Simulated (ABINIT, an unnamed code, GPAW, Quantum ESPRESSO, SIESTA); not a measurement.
## Code comparison for VPt2 (P1, 3 atoms in the cell)

Self-consistent single point.

```yaml
crystal:
  lattice:
    - [-1.36111, 1.90240, 4.18454]
    - [1.36111, -1.90240, 4.18454]
    - [1.36111, 1.90240, -4.18454]
  atoms:
    - { symbol: V, position: [0.99544, 0.01127, 0.01046] }
    - { symbol: Pt, position: [0.67923, 0.64593, 0.99834] }
    - { symbol: Pt, position: [0.32533, 0.34280, 0.99120] }
```

Shared settings, as the unnamed code writes them: kpoints.mp_grid.grid = 4 5 6; scf.occupations.method = gaussian; scf.occupations.width = 0.136 eV. Potentials and cutoffs stand in the table.

```tsv
code	model	pressure (GPa)	largest force (eV/Å)	cutoff
unnamed code	LDA (PW92), PAW files made with PBE	-9.75	1.154	default
Quantum ESPRESSO	LDA (PZ), GBRV 1.5 ultrasoft (LDA) pseudopotentials	-9.98	1.134	50 Ry
GPAW	LDA (Perdew-Wang 92), GPAW PAW datasets LDA (gpaw-data 1.0.1)	-9.93	1.115	800 eV
SIESTA	LDA PW92, numerical atomic orbitals TZP, PseudoDojo LDA standard norm-conserving potentials (rewritten from UPF to PSML)	-13.05	1.340	grid 400 Ry
ABINIT	LDA (PW92), PAW (JTH v2.0 LDA PAW)	-9.12	1.177	30 Ha
```

Size of the force on each atom (eV/Å): Sizes of forces hide their directions.

```
code                 V1    Pt2    Pt3
----------------  -----  -----  -----
unnamed           0.275  1.154  0.976
Quantum ESPRESSO  0.276  1.134  0.957
GPAW              0.270  1.115  0.939
SIESTA            0.288  1.340  1.148
ABINIT            0.275  1.177  0.998
```

On the unnamed code's run: spin-orbit coupling is off. Spin polarisation is off.

The spread over the programs that give each value: pressure within 3.93 GPa; largest force within 0.225 eV/Å.

SIESTA uses small atom-centred bases, whose incompleteness enters pressures, forces and empty levels differently from a plane-wave cutoff. The unnamed code's pressure is given at a fixed set of plane waves, as the other plane-wave codes print theirs; with its correction for the finite basis it is -9.66 GPa. The same LDA comes in different parametrisations, which differ slightly. In the pressure, SIESTA (by 3.21) lies more than 1 GPa from the median of the plane-wave programs. In the force vectors, SIESTA (by 0.206) lies more than 0.08 eV/Å from the median of the plane-wave programs.

On the base mesh (5 7 8) the same programs gave: the unnamed code pressure -9.75 GPa; Quantum ESPRESSO pressure -9.96 GPa; ABINIT pressure -9.12 GPa; GPAW pressure -9.93 GPa; SIESTA pressure -13.07 GPa.

The starting cell comes from a database of computed structures (which also holds hypothetical and non-ambient phases and stackings), without a prior relaxation at this level. Its atoms were displaced at random from the sites of space group no. 71.

Left out of this page: CP2K (on another mesh).

Keys are those of the unnamed code.
